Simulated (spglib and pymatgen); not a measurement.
**CsBrF: a form to analyse**

A powder of CsBrF is tetragonal.

Simulated powder pattern, Cu Kα, λ = 1.54184 Å (kinematic, ideal powder, no thermal factors, no anomalous dispersion; the 18 strongest lines at most, above 1 %, up to 2θ = 90°):

```
2θ (°)  I/Imax (%)
------  ----------
24.62          100
26.82          8.3
29.31           82
30.54           18
36.02           14
37.85           25
40.15           11
41.93           30
47.10           26
49.23           31
52.75          8.0
56.45           15
57.76           14
60.80          9.7
68.91           13
74.71          7.6
80.29           10
89.56           10
```

### Question
What lattice and cell parameters give these lines?

### Answer
Centring I, a = b = 4.309 Å, c = 19.946 Å, α = β = γ = 90.00°. Lines: 24.62° (103), 26.82° (006), 29.31° (110), 30.54° (105), 36.02° (008), 37.85° (107), 40.15° (116), 41.93° (200), 47.10° (118), 49.23° (213), 52.75° (215), 56.45° (208), 57.76° (217), 60.80° (220), 68.91° (310), 74.71° (1 0 15), 80.29° (318), 89.56° (2 1 15). The structure behind the pattern has space group I4/mmm (No. 139); the lines alone need not fix it.

Coordinates from mp-22935 of the Materials Project (computed, not measured). Worked out with spglib and pymatgen to 0.01 Å.
